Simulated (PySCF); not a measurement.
Gas-phase reaction: 4 HCHO (formaldehyde) → C2H5OH + HCOOH + CO

Computed with PySCF and rigid-rotor harmonic-oscillator thermochemistry at 1 bar. Table values come from the NASA 1993 polynomials. S°(298 K) at PBE0/def2-TZVP differs from the NASA 1993 table for C2H5OH (-11 J/mol/K); whether the harmonic model or the table's entry is off was not settled. † marks an energy on the PBE0/def2-TZVP geometry and frequencies. CCSD(T) freezes the core. All species are closed-shell singlets. B3LYP is the form with VWN-RPA correlation. No R ln 2 is added for the mirror-image form of C2H5OH. CCSD(T) isn't extrapolated to the basis-set limit; its ΔH°(298 K) is -265.6 kJ in def2-SVP and -283.4 kJ in def2-TZVPP. The harmonic model lacks anharmonicity and excited electronic states, which grow with temperature; levels with a mode under 35 cm⁻¹ are left out. Internal rotation in C2H5OH, HCOOH is treated as a harmonic vibration of one conformer, which makes the entropy rough.

ΔH° and ΔS° at 298 K: table -290 kJ, -148 J/K; B3LYP/def2-TZVP† -246 kJ, -159 J/K; BLYP/def2-TZVP† -217 kJ, -159 J/K; CCSD(T)/def2-TZVPP† -283 kJ, -159 J/K.

### Question
With the heat capacities included, give log10 K at 500, 800, 1400, 1600, 2500 K for each.

### Answer
```csv
T (K),table,B3LYP/def2-TZVP†,BLYP/def2-TZVP†,CCSD(T)/def2-TZVPP†
500,22.6,17.4,14.4,21.3
800,11.4,7.9,6.0,10.3
1400,3.5,1.3,0.2,2.7
1600,2.3,0.2,-0.7,1.4
2500,-0.8,-2.4,-3.0,-1.6
```
Ten kJ in ΔG° is worth 1.04 decades in K at 500 K and 0.21 at 2500 K. Holding ΔH° and ΔS° at their 298 K values would give -1.7 (table), -3.2 (B3LYP/def2-TZVP†), -3.8 (BLYP/def2-TZVP†) at 2500 K.
